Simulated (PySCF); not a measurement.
Gas-phase reaction: CHCl₂ + 3 CCl + CH₄ → 5 CHCl

Energies from PySCF (xtb for GFN2), thermal terms from the rigid-rotor harmonic-oscillator model, ideal gas at 1 bar. † marks an energy on the PBE0/def2-TZVP geometry and frequencies; other levels use their own. CCSD(T) freezes the core. 6-31G* has spherical d functions here. Open shells (unrestricted): CHCl₂ (multiplicity 2), CCl (multiplicity 2); the rest are closed-shell singlets. GFN2 has no spin-polarisation term. Spin-orbit splitting is ignored; it lowers the true energy and changes the entropy of CCl. B3LYP is the form with VWN-RPA correlation. CHCl₂: computed as isolated molecules; such fragments, hydroxides, amides, oligomers or adducts are transient or little studied in the gas. CCSD(T) isn't extrapolated to the basis-set limit. Warning, large T1 diagnostic: CHCl (CCSD(T)/def2-SVP†, CCSD(T)/def2-TZVPP†).

| level | ΔH°(298 K), kJ |
|---|---|
| B3LYP/def2-TZVP† | 319 |
| CCSD(T)/def2-SVP† | … |
| CCSD(T)/def2-TZVPP† | 291 |
| GFN2-xTB | 99 |
| HF/6-31G* | … |
| M06-2X/def2-TZVP† | 301 |
| PBE/def2-SVP | 348 |
| PBE0/def2-QZVP† | 350 |
| PBE0/def2-TZVP | … |
| LDA/def2-TZVP† | … |

Question: What belongs in the gaps?

Answer: 
- CCSD(T)/def2-SVP†, ΔH°(298 K), kJ: 326
- HF/6-31G*, ΔH°(298 K), kJ: 457
- PBE0/def2-TZVP, ΔH°(298 K), kJ: 352
- LDA/def2-TZVP†, ΔH°(298 K), kJ: 318
